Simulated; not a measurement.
Cost against accuracy: basis.ecutwfc for a (001) slab of SiOs (parent structure as set up here; 4 atoms in the cell)

```
CELL_PARAMETERS angstrom
      3.88978     0.00000     0.00000
     -1.94489     3.36865     0.00000
      0.00000     0.00000    20.04780
ATOMIC_POSITIONS crystal
  Si 0.33333 0.66667 0.39905
  Si 0.66667 0.33333 0.53365
  Os 0.00000 0.00000 0.60095
  Os 0.00000 0.00000 0.46635
```

Level of theory: PBE (plane waves, PAW).

Base settings: basis.ecutwfc = 30.9 Ry; kpoints.mp_grid.grid = 10 10 1; hamiltonian.xc = pbe; hamiltonian.pseudopotentials = {kind: paw} (the program's default PAW files); scf.occupations.method = gaussian; scf.occupations.width = 0.0037 Ry.

Misses are taken against the tightest run, 61.7 Ry, which need not be fully converged itself. The energy is the free energy per atom.

The count of work is k-points × plane waves × bands × iterations; it is no time, and leaves out set-up, grids and terms that scale otherwise. 

The starting cell was generated: these elements placed on a structure prototype, without a prior relaxation; it need not be a known phase or ordering of this composition. The slab is cut from that crystal, and its faces are unrelaxed. Its lattice was rescaled in the plane by a random factor within 2.5 % of one. Spin polarisation is off. The two faces of this cut differ, and no dipole correction was used. In the base run, forces exceed 1 eV/Å.

| basis.ecutwfc | energy less reference (meV/atom) | largest difference in the force on any atom (eV/Å) | count of work / reference |
|---|---|---|---|
| 12.5 Ry | 9307.66 | 2.223 | 0.11 |
| 15.4 Ry | 2688.15 | 0.156 | 0.16 |
| 18.4 Ry | 621.43 | 0.129 | 0.16 |
| 21.7 Ry | 97.76 | 0.022 | 0.21 |
| 24.6 Ry | 14.41 | 0.002 | 0.25 |
| 27.9 Ry | 2.17 | 0.001 | 0.31 |
| 30.9 Ry | 1.18 | 0.001 | 0.36 |
| 35.6 Ry | 0.39 | 0.000 | 0.43 |
| 40.1 Ry | 0.12 | 0.000 | 0.53 |
| 46.3 Ry | 0.07 | 0.000 | 0.64 |
| 54 Ry | 0.02 | 0.000 | 0.83 |
| 61.7 Ry | 0.00 | 0.000 | 1.0 |

Coarsest setting among those run that, with all tighter ones, holds the energy within 20 meV/atom of the reference: 24.6 Ry, off by 14 meV/atom; it needs 0.25 of the reference's count of work.

Coarsest setting among those run that, with all tighter ones, holds the energy within 2 meV/atom of the reference: 30.9 Ry, off by 1.2 meV/atom; it needs 0.36 of the reference's count of work.

The step from 15.4 Ry to 30.9 Ry: it takes the miss in the energy from 2700 to 1.2 meV/atom, for 2.3 times the count of work.

Keys are those of the program.
